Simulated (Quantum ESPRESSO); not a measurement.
Rb4Cl3F, space group Pm-3m (No. 221):

```xyz
8
Lattice="6.5506 0.0000 0.0000 0.0000 6.5506 0.0000 0.0000 0.0000 6.5506" Properties=species:S:1:pos:R:3 pbc="T T T"
Rb     0.0000     0.0000     0.0000
F      3.2753     0.0000     0.0000
Rb     0.0000     3.2753     3.2753
Cl     3.2753     3.2753     3.2753
Rb     3.2753     0.0000     3.2753
Cl     0.0000     0.0000     3.2753
Rb     3.2753     3.2753     0.0000
Cl     0.0000     3.2753     0.0000
```
The cell was made here from a computed Materials Project entry: one of 4 Cl replaced by F, cell and atoms relaxed (PBE without dispersion, pw.x of a modified build of Quantum ESPRESSO, symmetry kept). The parent is RbCl in Fm-3m. The swapped cell is a model, not a known phase. Stability against distortions was not tested.

| site | Wyckoff letter | site symmetry |
|---|---|---|
| Rb1 | c | 4/mmm |
| F | b | m-3m |
| Rb2 | a | m-3m |
| Cl | d | 4/mmm |

Cores are frozen. Rb had no test against all-electron runs.

Q: Where does symmetry force the field gradient to vanish or to be axial, and what does a PBE PAW density (pw.x of Quantum ESPRESSO, JTH datasets) with the all-electron reconstruction of Petrilli and co-workers give?

A: 
| site | by symmetry | Vzz (a.u.) | η_Q |
|---|---|---|---|
| Rb1 | axial, η = 0 (an axis of order 3 or more) | 0.162 | 0.00 |
| F | vanishes (cubic site) | 0 | – |
| Rb2 | vanishes (cubic site) | 0 | – |
| Cl | axial, η = 0 (an axis of order 3 or more) | under 0.02 | – |
